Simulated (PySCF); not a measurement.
Gas-phase reaction: SiH2(NH2)2 + 2 NH3 ⇌ Si(NH2)4 + 2 H2

Energies from PySCF (xtb for GFN2), thermal terms from the rigid-rotor harmonic-oscillator model, ideal gas at 1 bar. † marks an energy on the PBE0/def2-TZVP geometry and frequencies; other levels use their own. MP2 freezes the core. All species are closed-shell singlets. B3LYP is the form with VWN-RPA correlation. SiH2(NH2)2, Si(NH2)4: computed as isolated molecules; such fragments, hydroxides, amides, oligomers or adducts are transient or little studied in the gas. MP2 isn't extrapolated to the basis-set limit.

| level | ΔH°(298 K), kJ |
|---|---|
| B3LYP/def2-TZVP† | [?] |
| BLYP/def2-TZVP† | [?] |
| GFN2-xTB | -22 |
| HF/def2-TZVP† | -101 |
| MP2/def2-TZVPP† | [?] |
| PBE0/def2-SVP† | -102 |
| LDA/def2-TZVP† | -137 |
| ωB97X-V/def2-TZVP† | [?] |

**Question.** What belongs in the gaps?

**Answer.** 
- B3LYP/def2-TZVP†, ΔH°(298 K), kJ: -112
- BLYP/def2-TZVP†, ΔH°(298 K), kJ: -108
- MP2/def2-TZVPP†, ΔH°(298 K), kJ: -138
- ωB97X-V/def2-TZVP†, ΔH°(298 K), kJ: -128
